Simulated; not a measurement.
## Na2SrPbBr6 (perovskite-derived) (P4/mmm): excitons and absorption by GW and BSE

Aim: the lowest excitons of Na2SrPbBr6 (perovskite-derived) (P4/mmm), their binding, and the absorption edge.

Calculated with an electronic-structure code; G0W0 and the Bethe-Salpeter equation on PBE, plane waves, PAW.

**1. The structure**

The structure is tetragonal, space group P4/mmm (No. 123). Conventional cell: a = 6.001 Å, b = 6.001 Å, c = 12.023 Å, α = 90.00°, β = 90.00°, γ = 90.00°. Nearest to Na lie 8 Br at 4.18 to 4.24 Å. Nearest to Sr lie 6 Br at 3.00 to 3.02 Å. Nearest to Pb lie 6 Br at 2.99 to 3.00 Å. Br has 1 Pb at 2.99 Å and 1 Sr at 3.02 Å nearest. Nearest to Br lie 2 Sr at 3.00 Å. Nearest to Br lie 2 Pb at 3.00 Å. It derives from NaSrBr3. Farther neighbours and most contacts between anions are not listed.

The structure was relaxed with PBE-D3(BJ). The runs that relaxed it are not among those shown. Spin-orbit coupling is left out unless a step names it. The default PAW set here is soft_2. Its files were made with PBE.

**2. The shift of the conduction bands**

Now the one-shot GW correction: screening in the RPA, then the self-energy of the levels asked for.

This step: G0W0 on PBE, plane waves, PAW.

input.yaml

```yaml
crystal:
  lattice:
    - [6.0014894859, 0.0, 0.0]
    - [0.0, 6.0014894859, 0.0]
    - [0.0, 0.0, 12.0227007023]
  atoms:
    - { symbol: Na, position: [0.0, 0.0, 0.7417748543] }
    - { symbol: Na, position: [0.0, 0.0, 0.2582251457] }
    - { symbol: Sr, position: [0.5, 0.5, 0.0] }
    - { symbol: Pb, position: [0.5, 0.5, 0.5] }
    - { symbol: Br, position: [0.5, 0.5, 0.7487910203] }
    - { symbol: Br, position: [0.5, 0.5, 0.2512089797] }
    - { symbol: Br, position: [0.5, 0.0, 0.0] }
    - { symbol: Br, position: [0.5, 0.0, 0.5] }
    - { symbol: Br, position: [0.0, 0.5, 0.0] }
    - { symbol: Br, position: [0.0, 0.5, 0.5] }
kpoints:
  mp_grid: { grid: [2, 2, 2] }
hamiltonian:
  xc: pbe
scf:
  occupations: { method: fixed }
gw:
  n_empty_bands: 1292
  ecut_chi: 120.0
  qp_bands: [v3, c3]
  qp_kpoints: band_edges
  screening: { model: contour_deformation }
```

Started as:

```sh
$ dft run input.yaml --threads 4 --pin off --max-ram 17510MiB --backend cpu --events-out ev --progress --plain --runs-dir out
```

Numbers of over 12 decimals in the logs are rounded to 6 here.

Log:

```text
Engine: dft, aarch64-unknown-linux-gnu
Pseudopotentials: kind: paw
Pseudopotential: Na, paw, valence charge 9, recommended cutoff 420 eV (normal), Na.paw
Pseudopotential: Sr, paw, valence charge 10, recommended cutoff 420 eV (normal), Sr.paw
Pseudopotential: Pb, paw, valence charge 14, recommended cutoff 420 eV (normal), Pb.paw
Pseudopotential: Br, paw, valence charge 7, recommended cutoff 420 eV (normal), Br.paw
Functional definition: PBE
  parameter kappa = 0.804
  parameter beta = 0.066725
  exchange = pbe_x(kappa = kappa, mu = beta*pi^2/3)
  correlation = pbe_c(beta = beta)
Crystal: 10 atoms, lattice volume = 433.032 Å³
Basis set: ecut = 420 eV, 8389 PW (Γ)
Bands: 52, of which v1, the nominal top of the filled ones, is band 42 counted from 1 (41 counted from 0)
Symmetry: 16 space group operations
Space group: P4/mmm (ITA 123), of the structure as read, at distance tolerance 7.6e-5 Å
k-points: 6 of 8
Non-local potential: Na, projectors of the file, l = 0: 3, l = 1: 2, l = 2: 1
Non-local potential: Sr, projectors of the file, l = 0: 3, l = 1: 2, l = 2: 2
Non-local potential: Pb, projectors of the file, l = 0: 2, l = 1: 2, l = 2: 2, l = 3: 2
Non-local potential: Br, projectors of the file, l = 0: 2, l = 1: 2, l = 2: 2
PAW form: soft (Blöchl's): semilocal exchange-correlation on the pseudo side does not see the compensation charge
PAW one-centre angular grid: Na, 110 points (default); XC on 64 Gauss nodes
PAW one-centre angular grid: Sr, 110 points (default); XC on 64 Gauss nodes
PAW one-centre angular grid: Pb, 590 points (default); XC on 64 Gauss nodes
[...]
k-point 5: bands = [... 38 lower, 0.1635, 0.3264, 0.4873, 1.3029, 3.5990, 3.5990, 4.4153, 4.4620, ... 6 higher]
--- G₀W₀: contour deformation, 6 samples at zero and on the imaginary axis and 1 off it, 8 q-points, 1292 empty bands' worth ---
  eigenvalues of the whole cell's RPA ε∞ on this k-mesh (on a slab, of 1 + 4πα/V) = 2.9004, 5.0701, 5.0701; static W/v taken at q = 0 is 0.162999
  bands read: the sum over 1334 bands ends inside a degenerate multiplet in 1 slot, whose members it reads at an even weight; the widest, k=0: bands 1334 to 1335 (counted from 1) at 1/2 each
  gw.qp_kpoints: band_edges: 6 of 6 stored k-points solved, in 1 pass; an edge of the gap read off the rows below is read off those points alone
    ik  band        ε_KS         Σx   Σc(E_QP)       V_xc       Z   E_QP_lin       E_QP  E_QP is
     0    40      0.0110   -18.8282     2.5795   -14.8509  0.7369    -1.4701    -1.3868  root
     0    41      0.1775   -19.4438     2.5076   -15.5481  0.7427    -1.2880    -1.2105  root
     0    42      0.1775   -19.4438     2.5076   -15.5481  0.7427    -1.2880    -1.2105  root
     0    43      3.4130    -2.4856    -2.7786    -5.6403  0.8150     3.7926     3.7891  root
     0    44      4.5533    -3.6876    -2.9039    -7.1433  0.7999     5.1141     5.1051  root
     0    45      5.5494    -3.0466    -3.0653    -6.4031  0.8005     5.8434     5.8406  root
     1    40      0.1738   -19.4235     2.5089   -15.5212  0.7428    -1.2978    -1.2195  root
     1    41      0.1738   -19.4235     2.5089   -15.5212  0.7428    -1.2978    -1.2195  root
[...]
5    42      1.3029   -19.6384     1.4374   -17.2136  0.7539     0.2855     0.3155  root
     5    43      3.5990    -8.0125    -3.4515   -11.9531  0.7741     4.0943     4.0881  root
     5    44      3.5990    -8.0125    -3.4515   -11.9531  0.7741     4.0943     4.0881  root
     5    45      4.4153    -2.3814    -2.8810    -5.8208  0.8092     4.9826     4.9737  root
[key lines of the parts left out:]
SCF converged after 7 iterations
Free energy (F): -35135.549199 eV
Fermi energy:    1.302870 eV
```

It took 15 min on 4 threads of Arm Neoverse V2, shared host; peak memory 12 GiB.

This step gave:

```
bands summed                                 : 1334
RPA ε∞ on this mesh (eigenvalues)            : 2.900, 5.070, 5.070
plane waves in the screening matrix          : 1261
q-points in the mesh                         : 8
G0W0 gap on the mesh                         : 3.474 eV
k of the valence top                         : -0.5, -0.5, -0.5
k of the conduction bottom                   : 0, 0, 0
starting gap on the mesh                     : 2.110 eV
Z at the valence top                         : 0.7539
Z at the conduction bottom                   : 0.8150
least direct G0W0 gap on the computed points : 3.773 eV
```

The gap on the mesh goes from 2.11 eV to 3.47 eV, a correction of +1.36 eV. Between the two edge states, bare exchange in place of the xc potential would open the gap by 5.58 eV, and correlation takes back 4.22 eV.

The least gap on the mesh changes by +1.364 eV and the levels at the start's least direct gap part by 1.476 eV; the latter is taken as a rigid shift (scissors) of the empty bands in the next step.

**3. The Bethe-Salpeter equation**

Light makes an electron and a hole together. The Bethe-Salpeter equation adds their screened attraction and their exchange, in a window of bands around the gap. The screening is rebuilt for this mesh, statically, with 703 empty bands and 150 eV, which need not match the G0W0 run that gave the shift.

This step: Bethe-Salpeter equation with static RPA screening on PBE, plane waves, PAW.

input.yaml, the sections that differ from step 2:

```yaml
kpoints:
  mp_grid: { grid: [4, 4, 2] }
gw:
  n_empty_bands: 703
  ecut_chi: 150
  qp_bands: [v1, c1]
  qp_kpoints: []
  bse:
    transition_bands: [v13, c7]
    qp_source: scissors
    spin: both
    broadening: 0.1
    e_max: 9
    de: 0.1
    n_excitons: 12
    scissors: 1.476
# crystal, hamiltonian, scf: as in step 2
```

Log:

```text
[...]
Crystal: 10 atoms, lattice volume = 433.032 Å³
Basis set: ecut = 420 eV, 8389 PW (Γ)
Bands: 52, of which v1, the nominal top of the filled ones, is band 42 counted from 1 (41 counted from 0)
Symmetry: 16 space group operations
[...]
k-points: 12 of 32
[...]
SCF iter   1: F=—  HF=-35135.967553 eV  |F-HF|=—  |Δ(HF+E_count)|=         —  Δρ=4.69e-4  dr2=1.98e-3  ethr=1.77e-3  ⟨swp⟩=5.0  Hψ=2447  notcnv=0  defer=91
[...]
SCF iter   7: F=-35135.969365 eV  HF=-35135.969365 eV  |F-HF|=1.02e-10  |Δ(HF+E_count)|=   2.15e-9  Δρ=1.30e-6  dr2=1.13e-8  ethr=1.19e-10  ⟨swp⟩=18.2  Hψ=3508  notcnv=0
SCF 1 converged in 7 iterations: F = -35135.969365 eV  dr2 = 1.13e-8
[...]
NSCF: frozen V_eff on 12 k-points
G₀W₀ screening: q 1/12
[... further progress lines ...]
BSE kernel: spin channel 1/2
BSE solve: spin channel 1/2
BSE kernel: spin channel 2/2
BSE solve: spin channel 2/2
SCF converged after 7 iterations
Free energy (F): -35135.969365 eV
[...]
Internal energy: -35135.969365 eV  (E = F + TS)
E sigma→0 (E₀):  -35135.969365 eV
Fermi energy:    1.265140 eV
[...]
--- Band table (eV; the first three rows and the last of 12) ---
  k-point 0: bands = [... 38 lower, -0.0172, 0.0078, 0.1797, 0.1797, 3.4037, 4.5397, 5.5350, 5.7433, ... 6 higher]
  k-point 1: bands = [... 38 lower, -0.0011, 0.1756, 0.1756, 0.2155, 3.8142, 3.8478, 5.1963, 5.8377, ... 6 higher]
  k-point 2: bands = [... 38 lower, -0.0263, -0.0003, 0.0706, 0.1907, 3.8449, 4.6386, 5.4908, 5.5270, ... 6 higher]
  k-point 11: bands = [... 38 lower, 0.1731, 0.2332, 0.4874, 1.2651, 3.6188, 3.6188, 4.4038, 4.4527, ... 6 higher]
--- G₀W₀: static screening alone, 32 q-points, 703 empty bands' worth ---
[...]
no quasiparticle row is asked (gw.qp_kpoints: []): no self-energy is formed
--- BSE, the full Hamiltonian: transition bands 30..49 (1-based), QP source scissors Δ = 1.4760 eV, η = 0.1000 eV ---
  direct gap over the transition bands E_g = 3.8297 eV
  independent-particle ε₂ (isotropic): the first peak in photon energy that reaches 0.5 of the largest value on the photon grid stands at 3.9000 eV
  singlet: D = 2912 transitions (at most N_k N_v N_c = 32·13·7), matrices of 8.51 MB by symmetry, their asymmetry as assembled 9.57e-18
    solver: dense (2912 poles)
    ε₂ (isotropic): the first peak in photon energy that reaches 0.5 of the largest value on the photon grid stands at 3.1000 eV
    lowest excitons Ω (binding E_g − Ω): Ω1 = 3.0933 eV (0.7364 eV) Ω2 = 3.0933 eV (0.7364 eV) Ω3 = 3.5857 eV (0.2440 eV)
  triplet (exchange-off; dark — its exciton energies are the physical product): D = 2912 transitions (at most N_k N_v N_c = 32·13·7), matrices of 8.51 MB by symmetry, their asymmetry as assembled 9.62e-18
    solver: dense (2912 poles)
[...]
```

It took 14 min on 4 threads; peak memory 5.7 GiB.

Numbers from this step:

| Item | Value |
| --- | --- |
| RPA ε∞ on this mesh (eigenvalues) | 2.858, 3.524, 3.524 |
| lowest singlet exciton | 3.093 eV |
| binding of the lowest state below the direct gap | 0.7364 eV |
| first strong exciton (over a fiftieth of the strongest listed) | 3.093 eV |
| direct gap of the transition levels | 3.830 eV |
| transitions in the window | 2912 |
| lowest triplet exciton | 3.014 eV |
| triplet binding | 0.8158 eV |

The binding is 1.4 times the screened Coulomb term of one mesh cell (0.52 eV), so it is not shown settled.

The lowest singlet stands at 3.093 eV, 0.736 eV under the least direct gap on its mesh.

Singlet. Lines of the exciton spectrum (strongest = 100):

```
position (eV)  lines merged                   label  weight, relative
        3.093             2        binding 0.736 eV               100
        3.586             2        binding 0.244 eV               1.5
        3.772             2        binding 0.058 eV                55
        3.912             1  0.082 eV above the gap               0.0
        3.992             1  0.163 eV above the gap               0.0
        4.002             1  0.172 eV above the gap               0.0
        4.003             1  0.174 eV above the gap               0.0
        4.017             1  0.188 eV above the gap               0.4
        4.022             1  0.193 eV above the gap               2.7
```

Labels count from the least direct gap. A state built on deeper or higher bands can be bound though it lies near or above that gap.

The ε₂ has structure finer than the step of the table below, so its rows give means over 0.5 eV, whole bins alone (the curve runs from 0 to 9 eV). Peaks (eV: height): BSE xx=yy 3.10: 11.5, 3.80: 6.41, 4.70: 3.65, 6.20: 2.32; BSE zz 4.20: 5.65, 4.80: 3.27, 5.40: 4.43, 5.90: 3.57; no interaction, no local fields xx=yy 3.90: 3.66, 4.60: 6.80, 5.50: 3.33, 7.70: 2.87; no interaction, no local fields zz 6.30: 4.93, 7.70: 3.48.

Lorentzian half-width 0.1 eV; transition window only. Limits: finite bands, cutoff and mesh; no spin-orbit coupling; exciton not shown settled in the k mesh. Table of ε₂ by photon energy; means over each step:

```
photon energy (eV)  BSE xx=yy   BSE zz  no interaction, no local fields xx=yy  no interaction, no local fields zz
               0.5     0.0134  0.00474                                0.00539                             0.00264
               1.0     0.0309   0.0102                                 0.0116                             0.00550
               1.5     0.0606   0.0172                                 0.0198                             0.00888
               2.0      0.131   0.0278                                 0.0324                              0.0132
               2.5      0.458   0.0462                                 0.0559                              0.0192
               3.0       5.25   0.0871                                  0.117                              0.0284
               3.5       2.81    0.238                                  0.659                              0.0446
               4.0       3.26     2.54                                   2.08                              0.0817
               4.5       2.59     2.92                                   4.07                               0.331
               5.0       1.39     2.47                                   2.90                                1.19
               5.5      0.907     3.57                                   2.84                                2.54
               6.0       1.61     2.75                                   1.91                                3.67
               6.5       1.64     1.95                                   1.68                                4.29
               7.0      0.792     1.05                                   1.61                                2.97
               7.5      0.299    0.501                                   2.01                                2.60
               8.0      0.146    0.303                                   1.30                                1.51
               8.5     0.0443   0.0715                                  0.356                               0.615
```

**4. Summary of results**

```yaml
direct_gap_of_the_transition_levels: 3.830 eV
lowest_singlet_exciton: 3.093 eV (not shown settled in the k mesh)
binding_of_the_lowest_state_below_the_direct_gap: 0.736 eV (not shown settled in the k mesh)
first_strong_exciton_over_a_fiftieth_of_the_strongest_listed: 3.093 eV (not shown settled in the k mesh)
lowest_triplet_exciton: 3.014 eV (not shown settled in the k mesh)
bse_settings: 4×4×2 mesh, bands v13 to c7, scissors 1.476 eV, screening to 150 eV, broadening 0.1 eV
known_limits: not at the basis limit; no spin-orbit coupling; coarse k mesh
```

What this shows: The lowest singlet lies at 3.093 eV, 0.736 eV below the direct gap of 3.830 eV and is bright. The lowest triplet lies 79 meV below the lowest singlet; electron-hole exchange lifts the singlet. Averaged over the axes and within the window, the tallest peak of ε₂ lies at 4.6 eV without the electron-hole interaction and at 3.1 eV with it (not always the same feature), and its height goes from 4.7 to 7.7; the share of the area under ε₂ that lies below the direct gap goes from 5 % (broadening alone) to 33 %. One cell of this mesh carries a screened Coulomb term of about 0.52 eV (Madelung constant of a cube times e² over ε∞ and the supercell's size, a rough estimate for this lattice), and the binding is 1.4 times that, so this mesh alone does not show it settled. A rigid shift treats all transitions alike. In the G0W0 table the openings from the upper filled bands to the empty bands at the same k run from +1.48 to +1.97 eV (median +1.80), where the shift is +1.48 eV, so peaks stand off by such differences. Screening is static and electronic alone, with no phonons, and the spectrum holds only transitions inside the band window. The 2×2×2 mesh is coarse for this cell (its supercell is 12 Å along the shortest edge). The RPA ε∞ on it, from the PBE start, is 2.90 and 5.07; such meshes misread the long-range screening, most where the gap is narrow. Where an edge is built on 6p states of lead, bismuth or thallium, scalar-relativistic gaps usually stand too wide, by a few tenths to over one eV. The many-body steps are scalar-relativistic: spin-orbit coupling is not in them.

[Paths, hosts, dates, memory and timing lines, banners, echoed tables and standing remarks are left out of the program output.]

[Logs are printed without paths, hosts, clocks, repeated set-up lines and the standing remarks that a program may print on its own settings, such as how far it seeks lower states.]

[Runs of the session that timed out or met a known fault of the program may be left out.]

[Cells called generated may have been cut or substituted from an entry of the Crystallography Open Database or the Materials Project.]

[Hosts, paths, dates, database ids (printed as entryN), source tags and the programs' standing remarks are cut or masked in the printed files.]
